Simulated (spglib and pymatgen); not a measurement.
Space group P-42₁m (No. 113); a = b = 5.3036 Å, c = 9.2871 Å, α = β = γ = 90.00°

```csv
atom,site,symmetry,x,y,z
Mn,2a,-4..,0.0000,0.0000,0.0000
Te,2c,2.mm,0.5000,0.0000,0.2442
Mo,2c,2.mm,0.0000,0.5000,0.3086
O,4e,..m,0.1858,0.3142,0.4209
O,4e,..m,0.2185,0.7185,0.2062
O,4e,..m,0.3081,0.1919,0.1070
```

In the conventional cell, repeated periodically, the O atom at (0.3081, 0.1919, 0.1070) of the first cell is replaced by Sc; no atom relaxes.

Question: What space group results, and how do the sites split?

Answer: Monoclinic, point group m (order 2, from 8), Pearson symbol mS36. Geometry alone; nothing is said of energy. Sites in one of the equivalent settings:

Space group Cm (No. 8); a = 7.500 Å, b = 7.500 Å, c = 9.287 Å, α = 90.00°, β = 90.00°, γ = 90.00°

| atom | site | symmetry | x | y | z |
|---|---|---|---|---|---|
| Mn | 4b | 1 | 0.2500 | 0.2500 | 0.0000 |
| Te | 2a | m | 0.0000 | 0.0000 | 0.7558 |
| Te | 2a | m | 0.0000 | 0.5000 | 0.2442 |
| Mo | 2a | m | 0.0000 | 0.5000 | 0.6914 |
| Mo | 2a | m | 0.0000 | 0.0000 | 0.3086 |
| O | 4b | 1 | 0.0000 | 0.3142 | 0.5791 |
| O | 2a | m | 0.3142 | 0.5000 | 0.4209 |
| O | 2a | m | 0.1858 | 0.0000 | 0.4209 |
| O | 2a | m | 0.2815 | 0.0000 | 0.7938 |
| O | 4b | 1 | 0.0000 | 0.2185 | 0.2062 |
| O | 2a | m | 0.2185 | 0.5000 | 0.7938 |
| O | 4b | 1 | 0.0000 | 0.1919 | 0.8930 |
| Sc | 2a | m | 0.3081 | 0.0000 | 0.1070 |
| O | 2a | m | 0.1919 | 0.5000 | 0.1070 |

Structure: Materials Project mp-1105362, relaxed with DFT. Analysis: spglib and pymatgen, 0.01 Å.
